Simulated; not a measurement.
## Input and output of a self-consistent single point for K2MgF4 (I4/mmm, 7 atoms in the cell) (unnamed code)

Method of the run: PBEsol, default PAW files made with PBE (plane waves; the unnamed code).

The input file:

Input for the unnamed code:
```yaml
crystal:
  lattice:
    - [-1.931902, 1.931902, 6.411235]
    - [1.931902, -1.931902, 6.411235]
    - [1.931902, 1.931902, -6.411235]
  atoms:
    - { symbol: K, position: [0.647660, 0.647660, 0.000000] }
    - { symbol: K, position: [0.352340, 0.352340, 0.000000] }
    - { symbol: Mg, position: [0.000000, 0.000000, 0.000000] }
    - { symbol: F, position: [0.500000, 0.000000, 0.500000] }
    - { symbol: F, position: [0.000000, 0.500000, 0.500000] }
    - { symbol: F, position: [0.847530, 0.847530, 0.000000] }
    - { symbol: F, position: [0.152470, 0.152470, 0.000000] }
basis:
  ecutwfc: 420.0
kpoints:
  mp_grid:
    grid: [8, 8, 8]
hamiltonian:
  xc: pbesol
  pseudopotentials:
    kind: paw
scf:
  occupations:
    method: gaussian
    width: 0.02
output:
  forces: true
  eigenvalues: true
  stress: true
```

Output (repeated stretches shortened):

```
WARN dft: RAYON_NUM_THREADS=1 ignored (pool sized by the plan → 1); use --threads N
basis.fft_grid_basis auto: the FFT boxes are laid along the combinations [[1, 0, 1], [0, 1, 1], [0, 0, 1]] of the cell's own vectors, 3.864, 3.864 and 6.969 Å …
Pseudopotentials: kind: paw
Pseudopotential: K, paw, valence charge 9
Pseudopotential: Mg, paw, valence charge 10
Pseudopotential: F, paw, valence charge 7
Crystal: 7 atoms, lattice volume = 95.713 Å³
Basis set: ecut = 420 eV, 1897 PW (Γ), FFT grids on a1+a3, a2+a3, a3, exchange–correlation on 54×54×96 points (8 copies of the dense FFT grid, shifted against one another)
Bands: 35, of which v1, the nominal top of the filled ones, is band 28 counted from 1 (27 counted from 0)
Symmetry: 16 space group operations
Space group: I4/mmm (ITA 139), of the structure as read, at distance tolerance 4.6e-5 Å
k-points: 59 of 512
PAW frozen core: K, regenerated for the run's functional, and the local potential with it
PAW frozen core: Mg, regenerated for the run's functional, and the local potential with it
PAW frozen core: F, regenerated for the run's functional, and the local potential with it
Initial density: superposition of atomic densities (neutral atoms: chi_scale 0, normalization atom), corrected by the library's trained network
Initial wavefunctions: pseudopotential atomic-orbital guess
Eigensolver: davidson
Functional: x = pbesol(κ = 0.804, μ = 0.12345679012345678), c = pbesol(β = 0.046)
SCF iter   1: F=—  HF=-8156.553843 eV  |F-HF|=—  |Δ(HF+E_count)|=         —  Δρ=1.24e-2  dr2=9.04e-2  ethr=1.77e-3  ⟨swp⟩=7.9  Hψ=10046  notcnv=0  defer=2
all-band conjugate gradients solve this SCF's bands
preconditioner: auto → Resta (q_TF=auto, 2.495 Å⁻¹)
SCF iter   2: F=—  HF=-8156.525390 eV  |F-HF|=—  |Δ(HF+E_count)|=   2.85e-2  Δρ=2.40e-3  dr2=2.67e-3  ethr=1.61e-4  ⟨swp⟩=2.0  Hψ=4183  notcnv=0  defer=131
SCF iter   3: F=—  HF=-8156.524792 eV  |F-HF|=—  |Δ(HF+E_count)|=   5.99e-4  Δρ=8.96e-4  dr2=6.26e-4  ethr=4.76e-6  ⟨swp⟩=2.2  Hψ=3562  notcnv=0  defer=131
SCF iter   4: F=—  HF=-8156.524783 eV  |F-HF|=—  |Δ(HF+E_count)|=   9.04e-6  Δρ=3.89e-4  dr2=9.55e-5  ethr=1.12e-6  ⟨swp⟩=2.0  Hψ=2977  notcnv=0  defer=131
SCF iter   5: F=—  HF=-8156.524587 eV  |F-HF|=—  |Δ(HF+E_count)|=   1.95e-4  Δρ=9.64e-5  dr2=7.28e-6  ethr=1.71e-7  ⟨swp⟩=2.0  Hψ=3232  notcnv=0  defer=131
SCF iter   6: F=—  HF=-8156.524590 eV  |F-HF|=—  |Δ(HF+E_count)|=   2.44e-6  Δρ=2.13e-5  dr2=3.40e-7  ethr=1.30e-8  ⟨swp⟩=2.1  Hψ=2901  notcnv=0  defer=131
SCF iter   7: F=-8156.524590 eV  HF=-8156.524590 eV  |F-HF|=1.93e-8  |Δ(HF+E_count)|=   3.71e-7  Δρ=3.86e-6  dr2=1.53e-8  ethr=1.79e-10  ⟨swp⟩=9.2  Hψ=9133  notcnv=0
SCF 1 converged in 7 iterations: F = -8156.524590 eV  dr2 = 1.53e-8
SCF converged after 7 iterations
Free energy (F): -8156.524590 eV
Harris-Foulkes:  -8156.524590 eV  (|F-HF|=1.93e-8)
Internal energy: -8156.524590 eV  (E = F + TS)
E sigma→0 (E₀):  -8156.524590 eV
Fermi energy:    6.253522 eV
--- Per-component energies (eV) ---
  E_band       = -602.179190
  E_kinetic    = 1419.506847
  E_local      = -5269.543957  (includes V_loc(G=0)·N_el)
  E_nonlocal   = 418.236464
  E_hartree    = 1977.550659
  E_xc         = -615.678499
  E_vxc        = -777.576234  (∫ρ·V_xc dr)
  E_paw        = -2579.461310  (= ΣΔE_a)
  E_vpaw       = -347.907463  (= ΣTr[D̂ρ^β])
  E_aug_tail   = 0.008028  (compensation charges beyond the density's cutoff)
  E_ewald      = -3507.587225
  E_core_change = 0.444403  (= ΣΔE_core)
  E_smearing   = -0.000000  (= −TS)
  E_closure    = -0.000000  (closes the sum)
  Σ components = -8156.524590   (vs F -8156.524590, Δ=0.00e0)
--- Forces (eV/Å), atoms counted from 1 ---
  atom   1  K      0.00000000     0.00000000     0.06956995
  atom   2  K      0.00000000     0.00000000    -0.06956995
  atom   3  Mg     0.00000000     0.00000000    -0.00000000
  atom   4  F     -0.00000000     0.00000000     0.00000000
  atom   5  F      0.00000000     0.00000000     0.00000000
  atom   6  F      0.00000000     0.00000000    -0.34220884
  atom   7  F     -0.00000000     0.00000000     0.34220884
  max |Σ_I F_I| component: 1.11e-16 eV/Å
--- Stress (GPa, compression-positive) ---
        5.131510      -0.000000       0.000000
       -0.000000       5.131510       0.000000
        0.000000      -0.000000       5.110675
  P = ⅓ Tr σ = 5.1246 GPa (51.246 kbar)
  The stress holds the Pulay correction. Without it, at fixed plane waves, as pw.x and ABINIT print it: P = 4.5992 GPa
--- Band table (eV; the first three rows and the last of 59) ---
  k-point 0: bands = ["-67.1545", "-34.1295", "-34.1295", "-34.1059", "-22.8384", "-22.7433", "-17.4927", "-16.8549", "-16.2519", "-16.2302", "-6.5116", "-6.3613", "-6.3613", "-6.2933", "-6.2933", "-6.2417", "0.0928", "0.0928", "0.6338", "1.5375", [...]
  k-point 1: bands = ["-67.1544", "-34.1313", "-34.1313", "-34.1058", "-22.8224", "-22.7395", "-17.4384", "-16.8871", "-16.2604", "-16.2433", "-6.5299", "-6.4118", "-6.3455", "-6.3080", "-6.2654", "-6.2279", "-0.1091", "0.2904", "0.6391", "1.5778", [...]
  k-point 2: bands = ["-67.1544", "-34.1357", "-34.1356", "-34.1056", "-22.7858", "-22.7318", "-17.2986", "-16.9632", "-16.2689", "-16.2685", "-6.5621", "-6.5323", "-6.3609", "-6.3462", "-6.2941", "-6.2225", "-0.5154", "0.7218", "0.7730", "1.0676", [...]
  k-point 58: bands = ["-67.1545", "-34.1295", "-34.1295", "-34.1060", "-22.8079", "-22.7739", "-17.5096", "-16.8549", "-16.2381", "-16.2208", "-6.5435", "-6.4120", "-6.4120", "-6.2406", "-6.2406", "-6.2391", "0.1061", "0.1061", "0.8496", "1.6024", [...]
```

The run converged in 7 iterations.

The starting cell comes from a database of computed structures (which also holds hypothetical and non-ambient phases and stackings), without a prior relaxation at this level. Its lattice was rescaled by a random factor within 2.5 % of one. With a pressure of about 5 GPa the cell is away from its equilibrium volume at this level. The unnamed code's pressure includes its estimate of the finite-basis (Pulay) stress. Without the estimate this run gives 4.60 GPa.
